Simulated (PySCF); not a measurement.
Gas-phase reaction: 3 NH3 + 2 i-Si4H10 → 3 H2SiNH + 5 SiH4

Method: PySCF energies plus ideal-gas RRHO corrections (1 bar). † marks an energy on the PBE0/def2-TZVP geometry and frequencies; other levels use their own. CCSD(T) freezes the core. 6-31G* has spherical d functions here. All species are closed-shell singlets. B3LYP is the form with VWN-RPA correlation. H2SiNH: computed as isolated molecules; such fragments, hydroxides, amides, oligomers or adducts are transient or little studied in the gas. CCSD(T) isn't extrapolated to the basis-set limit. The harmonic model lacks anharmonicity and excited electronic states, which grow with temperature; levels with a mode under 35 cm⁻¹ are left out. Internal rotation in i-Si4H10 is treated as a harmonic vibration of one conformer, which makes the entropy rough. Warning, large T1 diagnostic: H2SiNH (CCSD(T)/def2-SVP†).

| level | ΔE electronic, kJ | ΔH°(298 K), kJ | ΔS°(298 K), J/K | ΔG°(600 K), kJ |
|---|---|---|---|---|
| B3LYP/6-31G* | 511 | 439 | 363 | 227 |
| B3LYP/def2-TZVP† | 488 | 416 | 365 | 202 |
| CCSD(T)/def2-SVP† | 541 | 468 | 365 | 255 |
| HF/6-31G* | 554 | 478 | 369 | 262 |
| PBE/def2-SVP | 601 | 531 | 366 | 317 |
| PBE/def2-TZVP† | 591 | 519 | 365 | 305 |
| PBE0/def2-SVP† | 665 | 593 | 365 | 379 |
| ωB97X-V/def2-TZVP† | 603 | 531 | 365 | 317 |
ΔH° is lowest at B3LYP/def2-TZVP† and highest at PBE0/def2-SVP†. No reference value is set beside these.
